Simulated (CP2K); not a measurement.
Two runs for the S L₂,₃ edge of 2-methylthiopyrimidine. Run A: CP2K XAS_TDP, all-electron GAPW, PBEh(45%), aug-cc-pVDZ, TDA, ZORA, spin–orbit coupling. Run B differs in one setting.

First lines with a strength over 0.0003. A:

```csv
atom,energy (eV),states,"strength, one atom"
S2 (bonded to 2 C),164.02,1,0.0017
,164.24,1,0.0010
,164.45,1,0.0005
,164.50,2,0.0004
,164.53,1,0.0007
```

B:

```csv
atom,energy (eV),states,"strength, one atom"
S2 (bonded to 2 C),167.10,1,0.0017
,167.32,1,0.0011
,167.56,2,0.0004
,167.60,1,0.0009
,168.19,1,0.0014
```

Question: Which was it: GW2X switched on, the functional, the basis?

GW2X switched on. GW2X shifts the lines nearly together; each 2p level gets its own shift. The lowest line over the strength cut lies at 167.10 eV, against 164.02 eV (PBEh(45%), aug-cc-pVDZ).

Measured cost of this study's runs, whether or not they are used above (CP2K, core-level spectrum, PBEh(45%), all-electron, C5H6N2S, 14 atoms, basis aug-cc-pVDZ): 2 runs, 57 s to 3.3 min each, on 2 threads of Arm Neoverse V1, shared host.

[Banner, clock and machine lines of the logs are left out without a mark of their own.]

[Logs are printed without paths, hosts, clocks, repeated set-up lines and the standing remarks that a program may print on its own settings, such as how far it seeks lower states.]

[Hosts, paths, dates, database ids (printed as entryN), source tags and the programs' standing remarks are cut or masked in the printed files.]
